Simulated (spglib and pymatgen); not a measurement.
```cif
data_O8Ta2Tm2
_chemical_formula_sum 'Tm2 Ta2 O8'
_space_group_name_H-M_alt 'P2/c'
_space_group_IT_number 13
_space_group_name_Hall '-P 2yc'
_cell_length_a 5.06012
_cell_length_b 5.39309
_cell_length_c 5.24541
_cell_angle_alpha 90.000
_cell_angle_beta 96.180
_cell_angle_gamma 90.000
loop_
_atom_site_label
_atom_site_type_symbol
_atom_site_symmetry_multiplicity
_atom_site_Wyckoff_symbol
_atom_site_fract_x
_atom_site_fract_y
_atom_site_fract_z
_atom_site_occupancy
Tm1 Tm 2 e 0.00000 0.23370 0.75000 1
Ta1 Ta 2 f 0.50000 0.30121 0.25000 1
O1 O 4 g 0.73533 0.43712 0.00678 1
O2 O 4 g 0.24822 0.07868 0.09384 1
```

Task: Which lines does a powder of this crystal give with neutron radiation (λ = 1.5401 Å)?

Result: Simulated powder pattern, neutron, λ = 1.5401 Å (kinematic, ideal powder, no thermal factors, coherent scattering alone; the 30 strongest lines at most, above 1 %, up to 2θ = 90°):

| 2θ (°) | d (Å) | I/Imax (%) | hkl |
|---|---|---|---|
| 28.54 | 3.124 | 70 | (-1 1 1) |
| 30.79 | 2.900 | 59 | (111) |
| 40.76 | 2.211 | 14 | (-1 1 2) |
| 40.87 | 2.205 | 35 | (-1 2 1) |
| 42.55 | 2.122 | 65 | (121) |
| 44.07 | 2.052 | 25 | (112) |
| 47.39 | 1.916 | 64 | (-2 0 2) |
| 48.51 | 1.874 | 76 | (022) |
| 49.50 | 1.839 | 100 | (220) |
| 53.19 | 1.720 | 56 | (202) |
| 54.10 | 1.693 | 17 | (221) |
| 56.48 | 1.628 | 16 | (-1 3 1) |
| 56.70 | 1.622 | 41 | (-1 1 3) |
| 58.46 | 1.577 | 19 | (-3 1 1) |
| 62.31 | 1.488 | 19 | (311) |
| 63.61 | 1.461 | 18 | (023) |
| 65.07 | 1.432 | 27 | (-3 1 2)+(-2 3 1) |
| 66.38 | 1.407 | 30 | (-3 2 1) |
| 69.98 | 1.343 | 15 | (321) |
| 72.30 | 1.305 | 17 | (041) |
| 74.52 | 1.272 | 44 | (-1 4 1) |
| 74.84 | 1.267 | 28 | (014) |
| 75.31 | 1.260 | 12 | (-1 1 4) |
| 75.51 | 1.258 | 49 | (400) |
| 75.68 | 1.255 | 21 | (141) |
| 80.53 | 1.191 | 38 | (133) |
| 81.26 | 1.183 | 18 | (-2 1 4) |
| 83.60 | 1.155 | 20 | (-2 3 3) |
| 86.71 | 1.122 | 23 | (313) |
| 88.30 | 1.105 | 15 | (-2 2 4) |

Coordinates from mp-12933 of the Materials Project (computed, not measured). By spglib and pymatgen, symprec 0.01 Å.
